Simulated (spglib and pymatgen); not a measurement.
Simulated powder pattern, Co Kα, λ = 1.79026 Å (kinematic, ideal powder, no thermal factors, no anomalous dispersion; the 14 strongest lines at most, above 1 %, up to 2θ = 90°):

| 2θ (°) | I/Imax (%) |
|---|---|
| 27.50 | 11 |
| 27.64 | 11 |
| 37.46 | 59 |
| 39.39 | 21 |
| 46.47 | 42 |
| 46.64 | 100 |
| 47.09 | 36 |
| 48.79 | 11 |
| 51.53 | 11 |
| 76.31 | 9.9 |
| 76.57 | 13 |
| 76.69 | 13 |
| 84.74 | 26 |
| 84.99 | 11 |

Question: Which structure gives this pattern?
A. Dy5P12Ru19, P-62m (No. 189), a = b = 12.4373 Å, c = 3.9654 Å, α = β = 90.00°, γ = 120.00°
B. Dy(BRu)4, I4₁/acd, origin choice 1 (No. 142), a = b = 7.4955 Å, c = 15.0628 Å, α = β = γ = 90.00°
C. Dy2B6Ru, Pbam (No. 55), a = 9.1361 Å, b = 11.4990 Å, c = 3.6594 Å, α = β = γ = 90.00°

Answer: B, Dy(BRu)4, I4₁/acd, origin choice 1 (No. 142), a = b = 7.4955 Å, c = 15.0628 Å, α = β = γ = 90.00°

Other candidates: Dy5P12Ru19, DFT-relaxed, Materials Project mp-8760; Dy2B6Ru, DFT-relaxed, Materials Project mp-1198707.

Structure: Materials Project mp-1202990, relaxed with DFT. (spglib and pymatgen; tolerance 0.01 Å.)
